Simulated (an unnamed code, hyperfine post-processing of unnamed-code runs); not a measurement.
# Li2Cr5P4O16: isotropic lines and sites in a paramagnetic 31P spectrum

Calculated values: DFT, PBEsol+U, plane-wave PAW, default files (PAW set soft_2), collinear spin, scalar-relativistic (unnamed code), contact and point-dipole shifts scaled to 330 K with Θ = 0 K (a pure Curie law); spin-only moments, above the ordering temperature.

```cif
data_structure
_symmetry_space_group_name_H-M 'P 1'
_symmetry_Int_Tables_number 1
_cell_length_a 5.5120
_cell_length_b 8.0558
_cell_length_c 8.6421
_cell_angle_alpha 63.348
_cell_angle_beta 84.451
_cell_angle_gamma 79.161
_cell_volume 336.81
loop_
_atom_site_label
_atom_site_type_symbol
_atom_site_fract_x
_atom_site_fract_y
_atom_site_fract_z
_atom_site_occupancy
Cr1 Cr 0.18115 0.56018 0.21379 1
Cr2 Cr 0.00000 0.00000 0.00000 1
Cr3 Cr 0.71321 0.25809 0.28456 1
Cr4 Cr 0.28679 0.74191 0.71544 1
Cr5 Cr 0.81885 0.43982 0.78621 1
P6 P 0.88369 0.80528 0.41184 1
P7 P 0.33590 0.30663 0.00039 1
P8 P 0.66410 0.69337 0.99961 1
P9 P 0.11631 0.19472 0.58816 1
O10 O 0.18203 0.48036 0.85577 1
O11 O 0.61251 0.64106 0.85173 1
O12 O 0.68250 0.98592 0.35152 1
O13 O 0.31750 0.01408 0.64848 1
O14 O 0.23587 0.36352 0.46878 1
O15 O 0.81428 0.85839 0.91162 1
O16 O 0.89040 0.17242 0.50944 1
O17 O 0.18572 0.14161 0.08838 1
O18 O 0.01497 0.21338 0.75750 1
O19 O 0.81797 0.51964 0.14423 1
O20 O 0.41314 0.75384 0.06853 1
O21 O 0.98503 0.78662 0.24250 1
O22 O 0.38749 0.35894 0.14827 1
O23 O 0.58686 0.24616 0.93147 1
O24 O 0.10960 0.82758 0.49056 1
O25 O 0.76413 0.63648 0.53122 1
Li26 Li 0.35071 0.95107 0.30988 1
Li27 Li 0.64929 0.04893 0.69012 1
```

31P MAS at 4.7 T (81.1 MHz), 62.5 kHz, 330 K; contact and dipolar shift alone, no orbital or quadrupolar part; lines under 1.5 % of the strongest are left out. Lines of the NMR spectrum (strongest = 100):

| position (ppm) | intensity |
| --- | --- |
| 16464.6 | 3.7 |
| 16723.7 | 15 |
| 17235.4 | 17 |
| 17494.5 | 100 |
| 18006.3 | 87 |
| 18265.3 | 10 |
| 18777.1 | 18 |
| 19036.1 | 3.2 |
| 19547.9 | 3.1 |

Q: Find the isotropic shifts among the lines and assign them to the P sites.

Sidebands are spaced by 771 ppm (the spinning rate over the resonance of 81.1 MHz). An isotropic line need not be the tallest: it is the area-weighted centre of its own family of sidebands, and the one that stays put when the rate is changed. Isotropic shifts: 18006 ppm for atom 6 and the 1 atom equivalent to it (5 Cr through links of 127 to 134° (4) and 144° (1)), reduced anisotropy -1126 ppm; 17494 ppm for atom 7 and the 1 atom equivalent to it (6 Cr through links of 117 to 126° (4) and 128 to 135° (2)), reduced anisotropy 1009 ppm. The families' total areas stand as 1:1; where areas are equal the match rests on the calculation.

Measured cost of this study's runs, whether or not they are used above (unnamed code, Li2Cr5P4O16, 27 atoms, k-mesh 4×3×3), all on 8 threads of AMD EPYC 9R45 (Zen 5), shared host:

| run | level | cutoff | runs | wall time |
| --- | --- | --- | --- | --- |
| relaxation of atoms and fields at the nuclei | PBEsol+U, spin-polarised | 420 eV | 1 | 51 s |
| SCF and fields at the nuclei | PBEsol+U, spin-polarised | 420 eV | 4 | 7.5 to 13 s each |
| SCF and fields at the nuclei | r2SCAN, spin-polarised | 500 eV | 1 | 17 s |
| SCF and fields at the nuclei | r2SCAN+U, spin-polarised | 500 eV | 1 | 21 s |
| SCF and fields at the nuclei (altered settings) | PBEsol+U, spin-polarised | 420 eV | 1 | 9.2 s |

[Logs are printed without paths, hosts, clocks, repeated set-up lines and the standing remarks that a program may print on its own settings, such as how far it seeks lower states.]

[Hosts, paths, dates, database ids (printed as entryN), source tags and the programs' standing remarks are cut or masked in the printed files.]
